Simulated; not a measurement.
Input (HF/6-31G*):

Input for the program:
```yaml
crystal:
  periodic: [false, false, false]
  atoms:
    - {symbol: B, position_ang: [-0.00000000, -0.00000000, -0.81583100]}
    - {symbol: N, position_ang: [0.00000000, 0.00000000, 0.38359500]}
    - {symbol: H, position_ang: [0.00000000, 0.00000000, 1.39399100]}
basis:
  gaussian:
    orbitals: 6-31G*
hamiltonian:
  xc: {name: HF}
total_charge: 1
relax: {f_tol: 0.003, max_steps: 120}
```

Output:

```
Functional definition: HF
integrals: 0.00 GiB planned
352 factors; integrals over basis functions are off by at most 2.5e-4 eV
mean field: 0.04 GiB planned
mean field evaluation 1: about -2145.2125 eV, gradient 6.7e1 eV
mean field evaluation 2: about -2145.2122 eV, gradient 6.7e1 eV
mean field evaluation 4: about -2155.4687 eV, gradient 4.1e0 eV
mean field evaluation 8: about -2155.5949 eV, gradient 1.0e-1 eV
mean field evaluation 16: about -2155.5950 eV, gradient 2.2e-5 eV
mean field -2155.59496890 eV, -79.2166539923 hartree, gradient 2.2e-5 eV, S^2 0.000000; 0 other end points of the search recorded, 0 dependent functions left out
the calculation of the forces begins
reference -2155.59496890 eV, -79.2166539923 hartree; 6, 6 occupied and 26, 26 virtual orbitals, 352 factors
relax step   1: F+E_penalty+E_count = -2155.59496890 eV  Δ(F+E_penalty+E_count) = +0.000e0 eV  max|allowed force component| = 1.651e0 eV/Å  Δτ_max = 0.0000 Å  (33 SCF iters, accepted)
these checks for a lower state are left out or cut short: starts, cluster_reference, orbital_swaps, neighbouring_geometries, increment
integrals: 0.00 GiB planned
352 factors; integrals over basis functions are off by at most 2.4e-4 eV
mean field: 0.04 GiB planned
mean field -2155.61116160 eV, -79.2172490632 hartree, gradient 2.2e-5 eV, S^2 0.000000; 0 other end points of the search recorded, 0 dependent functions left out
the calculation of the forces begins
reference -2155.61116160 eV, -79.2172490632 hartree; 6, 6 occupied and 26, 26 virtual orbitals, 352 factors
relax step   2: F+E_penalty+E_count = -2155.61116160 eV  Δ(F+E_penalty+E_count) = -1.619e-2 eV  max|allowed force component| = 3.218e-1 eV/Å  Δτ_max = 0.0142 Å  (25 SCF iters, accepted)
these checks for a lower state are left out or cut short: starts, cluster_reference, orbital_swaps, neighbouring_geometries, increment
integrals: 0.00 GiB planned
352 factors; integrals over basis functions are off by at most 2.3e-4 eV
mean field: 0.04 GiB planned
mean field -2155.61146921 eV, -79.2172603675 hartree, gradient 2.0e-5 eV, S^2 0.000000; 0 other end points of the search recorded, 0 dependent functions left out
the calculation of the forces begins
reference -2155.61146921 eV, -79.2172603675 hartree; 6, 6 occupied and 26, 26 virtual orbitals, 352 factors
relax step   3: F+E_penalty+E_count = -2155.61146921 eV  Δ(F+E_penalty+E_count) = -3.076e-4 eV  max|allowed force component| = 1.566e-2 eV/Å  Δτ_max = 0.0014 Å  (25 SCF iters, accepted)
these checks for a lower state are left out or cut short: starts, cluster_reference, orbital_swaps, neighbouring_geometries, increment
integrals: 0.00 GiB planned
352 factors; integrals over basis functions are off by at most 2.3e-4 eV
mean field: 0.04 GiB planned
mean field evaluation 32: about -2155.6115 eV, gradient 1.7e-5 eV
mean field -2155.61147008 eV, -79.2172603994 hartree, gradient 1.7e-5 eV, S^2 0.000000; 0 other end points of the search recorded, 0 dependent functions left out
the calculation of the forces begins
reference -2155.61147008 eV, -79.2172603994 hartree; 6, 6 occupied and 26, 26 virtual orbitals, 352 factors
relax step   4: F+E_penalty+E_count = -2155.61147008 eV  Δ(F+E_penalty+E_count) = -8.681e-7 eV  max|allowed force component| = 7.581e-5 eV/Å  Δτ_max = 0.0001 Å  (17 SCF iters, accepted)
integrals: 0.00 GiB planned
352 factors; integrals over basis functions are off by at most 2.3e-4 eV
mean field: 0.04 GiB planned
mean field -2155.61147008 eV, -79.2172603994 hartree, gradient 1.7e-5 eV, S^2 0.000000; 1 other end points of the search recorded, 0 dependent functions left out
the calculation of the forces begins
reference -2155.61147008 eV, -79.2172603994 hartree; 6, 6 occupied and 26, 26 virtual orbitals, 352 factors
Total energy: -2155.61147008 eV, -79.2172603994 hartree
Atom 0 at     0.000000     0.000000    -0.801798 Å, force    -0.000000    -0.000000     0.000076 eV/Å
Atom 1 at     0.000000    -0.000000     0.383361 Å, force     0.000000     0.000000    -0.000009 eV/Å
Atom 2 at    -0.000000    -0.000000     1.380192 Å, force     0.000000     0.000000    -0.000067 eV/Å
Dipole moment:    -0.000000     0.000000    -0.794049 e Å
```

The dipole moment of an ion depends on the origin.

The geometry given is a B3LYP-D3(BJ)/def2-TZVP minimum.
